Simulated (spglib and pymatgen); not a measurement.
**LaPt5 in P6/mmm**

Space group P6/mmm (No. 191); a = b = 5.429 Å, c = 4.393 Å, α = β = 90.00°, γ = 120.00°

| atom | site | symmetry | x | y | z |
|---|---|---|---|---|---|
| La | 1a | 6/mmm | 0.0000 | 0.0000 | 0.0000 |
| Pt | 2c | -6m2 | 0.3333 | 0.6667 | 0.0000 |
| Pt | 3g | mmm | 0.5000 | 0.5000 | 0.5000 |

All La atoms are moved by 0.15 Å along [110], the rest is kept.

Question: What space group results, and how do the sites split?

Answer: Orthorhombic, point group mm2 (order 4, from 24), Pearson symbol oS12. Geometry alone; nothing is said of energy. Sites in one of the equivalent settings:

Space group Amm2 (No. 38); a = 4.393 Å, b = 9.403 Å, c = 5.429 Å, α = β = γ = 90.00°

```csv
atom,site,symmetry,x,y,z
La,2a,mm2,0.0000,0.0000,0.0276
Pt,4d,m..,0.0000,0.3333,0.0000
Pt,4e,m..,0.5000,0.2500,0.2500
Pt,2b,mm2,0.5000,0.0000,0.5000
```

Coordinates from mp-1832 of the Materials Project (computed, not measured). (spglib and pymatgen; tolerance 0.01 Å.)
